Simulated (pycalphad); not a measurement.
Source of the numbers: pycalphad with the COST 507 light-alloy database (1999); pressure 1 atm. The data set is of 1999 and partly superseded. Phase fractions are per mole of atoms.

Question: Give the equilibrium state of Al-3.014Zn-1.368Sn (wt.%) at 252 °C.

Answer: 
```
T = 525.00 K, P = 101325 Pa, N = 1 mol of atoms
G = -16906 J/mol, H = 6078 J/mol, S = 43.78 J/(mol K)  (SER reference)
chemical potentials (J/mol): Al -16688, Zn -30536, Sn -29385
phase             fraction      x(Al)      x(Zn)      x(Sn)
FCC_A1              0.9967     0.9872     0.0127   6.11e-05
LIQUID              0.0033     0.0250     0.0352     0.9398
```

Question: Give the equilibrium state of Al-3.014Zn-1.368Sn (wt.%) at 152 °C.

Answer: fcc, fraction 0.997, with 3.1 Zn, <0.01 Sn wt.%; bct (Sn), fraction 0.003, with 0.11 Zn, 99.81 Sn wt.%.

FCC_A1 is fcc.
